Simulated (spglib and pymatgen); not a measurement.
An unreduced description of a crystal follows.

```yaml
crystal:
  lattice:
    - [0.00000, 0.00000, 7.90135]
    - [-5.44310, -5.44310, 11.85202]
    - [5.44310, -5.44310, -3.95068]
  atoms:
    - { symbol: Na, position: [0.09837, 0.50656, 0.78644] }
    - { symbol: Na, position: [0.51227, 0.14136, 0.51864] }
    - { symbol: Na, position: [0.51407, 0.77436, 0.42124] }
    - { symbol: Na, position: [0.92797, 0.40916, 0.15344] }
    - { symbol: O, position: [0.65197, 0.72726, 0.93634] }
    - { symbol: O, position: [0.01317, 0.45786, 0.46994] }
    - { symbol: O, position: [0.05827, 0.23086, 0.34194] }
    - { symbol: O, position: [0.73287, 0.19606, 0.12394] }
    - { symbol: O, position: [0.55007, 0.32986, 0.69694] }
    - { symbol: O, position: [0.37437, 0.18846, 0.00354] }
    - { symbol: O, position: [0.16307, 0.11186, 0.73174] }
    - { symbol: O, position: [0.52107, 0.23086, 0.34194] }
    - { symbol: O, position: [0.08727, 0.32986, 0.69694] }
    - { symbol: O, position: [0.03257, 0.72726, 0.93634] }
    - { symbol: O, position: [0.99377, 0.18846, 0.00354] }
    - { symbol: O, position: [0.29347, 0.71966, 0.81594] }
    - { symbol: O, position: [0.03777, 0.99146, 0.73934] }
    - { symbol: O, position: [0.86327, 0.80386, 0.20814] }
    - { symbol: O, position: [0.51317, 0.45786, 0.46994] }
    - { symbol: O, position: [0.93907, 0.58586, 0.24294] }
    - { symbol: O, position: [0.96807, 0.68486, 0.59794] }
    - { symbol: O, position: [0.65717, 0.99146, 0.73934] }
    - { symbol: O, position: [0.36917, 0.92426, 0.20054] }
    - { symbol: O, position: [0.47627, 0.58586, 0.24294] }
    - { symbol: O, position: [0.98857, 0.92426, 0.20054] }
    - { symbol: O, position: [0.50527, 0.68486, 0.59794] }
    - { symbol: Si, position: [0.03837, 0.13726, 0.17354] }
    - { symbol: Si, position: [0.65337, 0.13726, 0.17354] }
    - { symbol: Si, position: [0.10077, 0.75426, 0.14934] }
    - { symbol: Si, position: [0.37297, 0.77846, 0.76634] }
    - { symbol: Si, position: [0.98797, 0.77846, 0.76634] }
    - { symbol: Si, position: [0.92557, 0.16146, 0.79054] }
    - { symbol: Si, position: [0.31057, 0.16146, 0.79054] }
    - { symbol: Si, position: [0.71577, 0.75426, 0.14934] }
    - { symbol: Ti, position: [0.75697, 0.45786, 0.46994] }
    - { symbol: Ti, position: [0.26937, 0.45786, 0.46994] }
```

### Question
Find the space group, the conventional cell and the occupied Wyckoff positions.

### Answer
Tetragonal, point group 4/m, Pearson symbol tI72; the primitive cell holds 36 atoms. Sites, in one of the equivalent choices of origin:

Space group I4/m (No. 87); a = 10.886 Å, b = 10.886 Å, c = 7.901 Å, α = 90.00°, β = 90.00°, γ = 90.00°

```json
[
 {"atom": "Na", "site": "8h", "symmetry": "m..", "x": "0.3661", "y": "0.3174", "z": "0.0000"},
 {"atom": "Ti", "site": "4e", "symmetry": "4..", "x": "0.0000", "y": "0.0000", "z": "0.2438"},
 {"atom": "Si", "site": "16i", "symmetry": "1", "x": "0.3085", "y": "0.0121", "z": "0.1925"},
 {"atom": "O", "site": "16i", "symmetry": "1", "x": "0.1775", "y": "0.0495", "z": "0.2686"},
 {"atom": "O", "site": "16i", "symmetry": "1", "x": "0.4015", "y": "0.1321", "z": "0.1903"},
 {"atom": "O", "site": "8h", "symmetry": "m..", "x": "0.0421", "y": "0.3039", "z": "0.0000"},
 {"atom": "O", "site": "2b", "symmetry": "4/m..", "x": "0.0000", "y": "0.0000", "z": "0.5000"},
 {"atom": "O", "site": "2a", "symmetry": "4/m..", "x": "0.0000", "y": "0.0000", "z": "0.0000"}
]
```

The structure is the DFT-relaxed one (GGA, GGA+U or r2SCAN) of Materials Project entry mp-556283. Worked out with spglib and pymatgen to 0.01 Å.
